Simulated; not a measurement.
**Converging shifted k-point meshes: MgF₂ (Cmm2, 6 atoms in the cell)**

```
CELL_PARAMETERS angstrom
      4.59690     0.00000     0.00000
      0.00000     4.59690     0.00000
      0.00000     0.00000     3.03475
ATOMIC_POSITIONS crystal
  Mg 0.00000 0.00000 0.01648
  Mg 0.50000 0.50000 0.50000
  F  0.30300 0.30300 0.00000
  F  0.80300 0.19700 0.50000
  F  0.19700 0.80300 0.50000
  F  0.69700 0.69700 0.00000
```

Computed with PBE, PAW files (plane waves).

Base settings: basis.ecutwfc = 30.9 Ry; kpoints.mp_grid.grid = 6 6 8; hamiltonian.xc = pbe; hamiltonian.pseudopotentials = {kind: paw} (the program's default PAW files); scf.occupations.method = fermi_dirac; scf.occupations.width = 0.0037 Ry.

In this ladder: kpoints.mp_grid.shift = 0.5 0.5 0.5.

Shifted meshes do not hold Γ, so a gap read on them misses any band edge there.

Only quantities that move along the ladder and can be compared are tabulated.

The count of work is k-points × plane waves × bands × iterations; it is no time. Core times come from one kind of shared machine, to one figure; runs under 30 s give none.

The starting cell has typed, rounded lattice constants, without a prior relaxation at this level. Its lattice was rescaled by up to half a per cent. One atom was moved a little off its site on purpose. In the base run, with a pressure of about 7 GPa the cell is away from its equilibrium volume at this level. The program's pressure includes its estimate of the finite-basis (Pulay) stress.

```tsv
kpoints.mp_grid.grid	free energy less the last step's (meV/atom)	pressure (GPa)	largest difference of a force vector from the last step's (eV/Å)	gap on the mesh (eV)	count of work / last	core time / last (rough)
1 1 2	5.38	7.86	0.021	12.881	0.0012	–
2 2 2	-17.99	6.50	0.010	10.296	0.0023	–
2 2 3	-1.25	6.83	0.002	9.565	0.0046	–
3 3 4	-0.06	6.85	0.000	8.514	0.0093	–
3 3 5	-0.04	6.85	0.000	8.357	0.014	–
4 4 5	-0.01	6.85	0.000	8.045	0.021	–
4 4 6	-0.01	6.85	0.000	7.950	0.021	–
5 5 7	0.02	6.84	0.000	7.735	0.042	–
5 5 8	0.00	6.85	0.000	7.696	0.042	–
6 6 8	0.00	6.85	0.000	7.608	0.056	–
6 6 9	-0.01	6.85	0.000	7.580	0.069	–
7 7 10	0.00	6.85	0.000	7.505	0.093	–
8 8 11	0.01	6.85	0.000	7.454	0.14	–
9 9 13	0.00	6.85	0.000	7.409	0.20	–
9 9 14	0.00	6.85	0.000	7.402	0.20	–
10 10 16	0.00	6.85	0.000	7.373	0.28	–
12 12 17	0.00	6.85	0.000	7.346	0.44	0.4
13 13 19	0.00	6.85	0.000	7.331	0.57	0.5
14 14 21	0.00	6.85	0.000	7.321	0.71	0.7
16 16 23	0.00	6.85	0.000	7.308	1.0	1
```

Coarsest kpoints.mp_grid.grid that holds the forces within 0.005 eV/Å of the last step, with all finer ones: 2 2 3, at 0.0046 of the last step's count of work; the step before is off by 0.010 eV/Å.

Coarsest kpoints.mp_grid.grid that holds the pressure within 0.05 GPa of the last step, with all finer ones: 2 2 3, at 0.0046 of the last step's count of work; the step before is off by 0.35 GPa.

Keys are those of the program.
